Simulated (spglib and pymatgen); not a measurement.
```
CELL_PARAMETERS angstrom
      5.15768     0.00000     0.00000
      0.00000     5.15768     0.00000
      0.00000     0.00000     5.15768
ATOMIC_POSITIONS crystal
  Pm 0.00000 0.50000 0.50000
  Pm 0.50000 0.00000 0.50000
  Pm 0.50000 0.50000 0.00000
  Sm 0.00000 0.00000 0.00000
```

Problem. Compute the reciprocal basis b1, b2, b3 (a_i·b_j = 2π δ_ij).

Solution. rows in 1/Å:
```
1.2182  0.0000  0.0000
0.0000  1.2182  0.0000
0.0000  0.0000  1.2182
```

Zone volume 1.808 Å⁻³.

Problem. Reduce the Γ-centred 5×5×5 Monkhorst–Pack mesh by symmetry and time reversal: how many points are left?

Solution. 10 of 125.

Problem. Give a standard band path and its points in this reciprocal basis.

Solution. One answer among several that fit: the path of Hinuma et al. (seekpath, lattice type cP2): Γ–X, X–M, M–Γ, Γ–R, R–X, R–M.

| point | k1 | k2 | k3 |
|---|---|---|---|
| Γ | 0.0000 | 0.0000 | 0.0000 |
| X | 0.0000 | 0.5000 | 0.0000 |
| M | 0.5000 | 0.5000 | 0.0000 |
| R | 0.5000 | 0.5000 | 0.5000 |

The structure is the DFT-relaxed one (GGA, GGA+U or r2SCAN) of Materials Project entry mp-1186530. Worked out with spglib and pymatgen to 0.01 Å.
